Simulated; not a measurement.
We look at the energy of configuration A over configuration B. The value is E(A) − E(B).

Cell A: a sheet of composition Al18CoH7N18 laid out as a (111) plane of AlN (zinc blende, F-43m), 44 atoms, hexagonal cell of 9.34 Å (75.6 Å²), symmetry P1 within 0.02 Å, 6.2 Å thick under 15 Å of vacuum, in-plane vectors held at the crystal's; planes from bottom to top: H7 | Al9N9 × 2 | Co, its two faces unlike (dipole correction applied); added, foreign or displaced atoms, above the top plane and below the bottom plane and within the planes: two times NH bound through N to 3 Al at 1.90–1.92 Å; two times NH bound through N to 3 Al at 1.91 Å; N bound to 4 Al at 1.83–2.10 Å; NH bound through N to 3 Al at 1.91–1.93 Å; two times NH bound through N to 3 Al at 1.91–1.94 Å; N bound to 4 Al at 1.83–2.16 Å and others; a model cell; partly filled levels (a metallic host or states in the gap) with PBE; spin state with PBE: net moment 0.1 μB a cell, k-point mesh 3×3×1.
```
CELL_PARAMETERS angstrom
      9.34049     0.00000     0.00000
     -4.67025     8.08911     0.00000
      0.00000     0.00000    21.47100
ATOMIC_POSITIONS crystal
  N  0.00132 0.99968 0.41880
  Al 0.11389 0.22283 0.44958
  N  0.11544 0.22269 0.53614
  Al 0.98369 0.00191 0.56945
  N  0.00094 0.33324 0.42005
  Al 0.11345 0.55836 0.44807
  N  0.11731 0.56153 0.53444
  Al 0.01210 0.33946 0.57290
  N  0.99798 0.66809 0.42078
  Al 0.10323 0.88542 0.45542
  N  0.09965 0.88567 0.54640
  Al 0.99764 0.65802 0.57251
  N  0.32812 0.99519 0.44488
  Al 0.44059 0.22267 0.45077
  N  0.44045 0.22838 0.54426
  Al 0.33241 0.99910 0.54281
  N  0.32823 0.32355 0.41103
  Al 0.44332 0.55339 0.43119
  N  0.44406 0.55336 0.51471
  Al 0.34255 0.35914 0.56858
  N  0.33125 0.67222 0.41162
  Al 0.44574 0.88583 0.45270
  N  0.45483 0.88826 0.54287
  Al 0.34436 0.65483 0.56629
  N  0.66473 0.00019 0.41856
  Al 0.77905 0.22054 0.45136
  N  0.78537 0.21905 0.54071
  Al 0.68311 0.99296 0.57143
  N  0.66567 0.33243 0.44065
  Al 0.77457 0.55797 0.44920
  N  0.78062 0.56629 0.53867
  Al 0.66956 0.33611 0.54108
  N  0.67111 0.66628 0.40713
  Al 0.77452 0.88372 0.44263
  N  0.77456 0.87877 0.52811
  Al 0.64369 0.65792 0.56578
  H  0.01749 0.00058 0.37131
  H  0.99837 0.33066 0.37209
  H  0.00153 0.67877 0.37300
  H  0.31599 0.29370 0.36452
  H  0.32327 0.69491 0.36517
  H  0.65514 0.00584 0.37099
  H  0.69327 0.66882 0.36007
  Co 0.44028 0.56389 0.64700
```

Cell B: a sheet of composition Al18CoH7N18 laid out as a (111) plane of AlN (zinc blende, F-43m), 44 atoms, hexagonal cell of 9.34 Å (75.6 Å²), symmetry P1 within 0.02 Å, 6.2 Å thick under 15 Å of vacuum, in-plane vectors held at the crystal's; planes from bottom to top: H7 | Al9N9 × 2 | Co, its two faces unlike (dipole correction applied); added, foreign or displaced atoms, above the top plane and below the bottom plane and within the planes: NH bound through N to 3 Al at 1.90–1.93 Å; NH bound through N to 3 Al at 1.91–1.95 Å; NH bound through N to 3 Al at 1.91–1.93 Å; N bound to 4 Al at 1.84–2.05 Å; NH bound through N to 3 Al at 1.90–1.95 Å; NH bound through N to 3 Al at 1.91–1.94 Å and others; a model cell; partly filled levels (a metallic host or states in the gap) with PBE; spin state with PBE: net moment 0.7 μB a cell, k-point mesh 3×3×1.
```yaml
crystal:
  lattice:
    - [9.34049, 0.00000, 0.00000]
    - [-4.67025, 8.08911, 0.00000]
    - [0.00000, 0.00000, 21.31210]
  atoms:
    - { symbol: N, position: [0.00202, 0.99792, 0.42410] }
    - { symbol: Al, position: [0.11341, 0.22015, 0.45674] }
    - { symbol: N, position: [0.11691, 0.22579, 0.54484] }
    - { symbol: Al, position: [0.98131, 0.00067, 0.57605] }
    - { symbol: N, position: [0.99779, 0.32750, 0.42622] }
    - { symbol: Al, position: [0.11010, 0.55518, 0.44940] }
    - { symbol: N, position: [0.11402, 0.56183, 0.53686] }
    - { symbol: Al, position: [0.00365, 0.34053, 0.57401] }
    - { symbol: N, position: [0.00213, 0.66758, 0.41738] }
    - { symbol: Al, position: [0.10112, 0.87885, 0.45888] }
    - { symbol: N, position: [0.09752, 0.88361, 0.55147] }
    - { symbol: Al, position: [0.98282, 0.65103, 0.57120] }
    - { symbol: N, position: [0.32731, 0.98894, 0.45011] }
    - { symbol: Al, position: [0.45202, 0.22106, 0.45185] }
    - { symbol: N, position: [0.44650, 0.22896, 0.54348] }
    - { symbol: Al, position: [0.33261, 0.99966, 0.54620] }
    - { symbol: N, position: [0.32769, 0.32159, 0.41876] }
    - { symbol: Al, position: [0.44300, 0.55030, 0.43911] }
    - { symbol: N, position: [0.44348, 0.55860, 0.52447] }
    - { symbol: Al, position: [0.35336, 0.35786, 0.57435] }
    - { symbol: N, position: [0.33168, 0.66741, 0.41701] }
    - { symbol: Al, position: [0.44514, 0.88058, 0.45866] }
    - { symbol: N, position: [0.45207, 0.88287, 0.55133] }
    - { symbol: Al, position: [0.33393, 0.64929, 0.57131] }
    - { symbol: N, position: [0.66291, 0.99749, 0.42444] }
    - { symbol: Al, position: [0.76897, 0.22466, 0.45490] }
    - { symbol: N, position: [0.77679, 0.22588, 0.54512] }
    - { symbol: Al, position: [0.68580, 0.00164, 0.57456] }
    - { symbol: N, position: [0.66094, 0.32162, 0.41908] }
    - { symbol: Al, position: [0.77080, 0.54053, 0.43885] }
    - { symbol: N, position: [0.78421, 0.56322, 0.52529] }
    - { symbol: Al, position: [0.67154, 0.35784, 0.57202] }
    - { symbol: N, position: [0.66623, 0.66440, 0.40907] }
    - { symbol: Al, position: [0.77405, 0.88185, 0.44579] }
    - { symbol: N, position: [0.77346, 0.88085, 0.53244] }
    - { symbol: Al, position: [0.66077, 0.65474, 0.56167] }
    - { symbol: H, position: [0.02191, 0.00401, 0.37645] }
    - { symbol: H, position: [0.98980, 0.31843, 0.37804] }
    - { symbol: H, position: [0.02475, 0.68916, 0.37010] }
    - { symbol: H, position: [0.31861, 0.29938, 0.37127] }
    - { symbol: H, position: [0.33092, 0.69246, 0.37006] }
    - { symbol: H, position: [0.64855, 0.00948, 0.37721] }
    - { symbol: H, position: [0.67009, 0.66870, 0.36085] }
    - { symbol: Co, position: [0.58284, 0.49699, 0.65343] }
```

Plane-wave PAW calculations with the program, its default PAW set, cutoff 420 eV. The structures are at rest with PBE, within the held lattices. Neutral cells; Fermi-Dirac smearing of at most 0.05 eV in the solids, energies taken to zero width. Larger cells are relaxed from a start prepared with the learned potential CHGNet, on a coarser mesh till forces fall under 0.03 eV/Å, which some starts already meet. A dispersion term (D3(BJ), or D4 for r2SCAN) was computed beside these levels and is taken off wherever the name lacks it. Space groups of crystals are read within 0.01 Å. Static lattices, no vibrational contributions. The structures are the rest points that the relaxations reached, not proven lowest. No Hubbard U is applied. No search over spin orders was made beyond those shown. Values are for these cell sizes.

Q: Give the value at the level PBE.

A: -0.66 eV for A less B, so A lies lower.
